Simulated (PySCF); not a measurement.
Gas-phase reaction: 6 GeH3 = 2 Ge3H8 + H2

Method: PySCF energies plus ideal-gas RRHO corrections (1 bar). † marks an energy on the PBE0/def2-TZVP geometry and frequencies. MP2 freezes the core. Open shells (unrestricted): GeH3 (multiplicity 2); the rest are closed-shell singlets. B3LYP is the form with VWN-RPA correlation. Ge: all electrons, no relativistic terms. GeH3: computed as isolated molecules; such fragments, hydroxides, amides, oligomers or adducts are transient or little studied in the gas. MP2 isn't extrapolated to the basis-set limit; its ΔH°(298 K) is -851.7 kJ in def2-SVP and -931.7 kJ in def2-TZVPP. The harmonic model lacks anharmonicity and excited electronic states, which grow with temperature; levels with a mode under 35 cm⁻¹ are left out. Internal rotation in Ge3H8 is treated as a harmonic vibration of one conformer, which makes the entropy rough.

| level | ΔE electronic, kJ | ΔH°(298 K), kJ | ΔS°(298 K), J/K | ΔG°(1400 K), kJ |
|---|---|---|---|---|
| B3LYP/def2-TZVP† | -865 | -834 | -475 | -218 |
| BLYP/def2-TZVP† | -844 | -813 | -475 | -198 |
| HF/def2-TZVP† | -635 | -605 | -475 | 11 |
| M06-2X/def2-TZVP† | -847 | -816 | -475 | -201 |
| MP2/def2-SVP† | -882 | -852 | -475 | -236 |
| MP2/def2-TZVPP† | -963 | -932 | -475 | -316 |
| ωB97M-V/def2-TZVP† | -921 | -890 | -475 | -275 |
ΔH° is lowest at MP2/def2-TZVPP† and highest at HF/def2-TZVP†. No reference value is set beside these.
